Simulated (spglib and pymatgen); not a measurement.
**Tb3CuSiS7 structure problem**

```
CELL_PARAMETERS angstrom
      9.94492     0.00000     0.00000
     -4.97246     8.61255     0.00000
      0.00000     0.00000     5.70554
ATOMIC_POSITIONS crystal
  Tb 0.64365 0.76891 0.74812
  Tb 0.87474 0.64365 0.24812
  Tb 0.23109 0.87474 0.74812
  Tb 0.35635 0.23109 0.24812
  Tb 0.12526 0.35635 0.74812
  Tb 0.76891 0.12526 0.24812
  Si 0.66667 0.33333 0.83667
  Si 0.33333 0.66667 0.33667
  Cu 0.00000 0.00000 0.70050
  Cu 0.00000 0.00000 0.20050
  S  0.33333 0.66667 0.96674
  S  0.66667 0.33333 0.46674
  S  0.41396 0.52190 0.48658
  S  0.89206 0.41396 0.98658
  S  0.47810 0.89206 0.48658
  S  0.58604 0.47810 0.98658
  S  0.10794 0.58604 0.48658
  S  0.52190 0.10794 0.98658
  S  0.74325 0.83452 0.22342
  S  0.90873 0.74325 0.72342
  S  0.16548 0.90873 0.22342
  S  0.25675 0.16548 0.72342
  S  0.09127 0.25675 0.22342
  S  0.83452 0.09127 0.72342
```

Task: Compute the reciprocal basis b1, b2, b3 (a_i·b_j = 2π δ_ij).

Result: rows in 1/Å:
```
0.6318  0.3648  0.0000
0.0000  0.7295  0.0000
0.0000  0.0000  1.1012
```

Zone volume 0.5076 Å⁻³.

Task: How many irreducible k-points remain of a Γ-centred 6×6×8 mesh, with time reversal?

Result: 40 of 288.

Task: Give a standard band path and its points in this reciprocal basis.

Result: One answer among several that fit: the path of Hinuma et al. (seekpath, lattice type hP2): Γ–M, M–K, K–Γ, Γ–A, A–L, L–H, H–A, L–M, H–K.

| point | k1 | k2 | k3 |
|---|---|---|---|
| Γ | 0.0000 | 0.0000 | 0.0000 |
| M | 0.5000 | 0.0000 | 0.0000 |
| K | 0.3333 | 0.3333 | 0.0000 |
| A | 0.0000 | 0.0000 | 0.5000 |
| L | 0.5000 | 0.0000 | 0.5000 |
| H | 0.3333 | 0.3333 | 0.5000 |

Structure: Materials Project mp-560501, relaxed with DFT. Analysis: spglib and pymatgen, 0.01 Å.
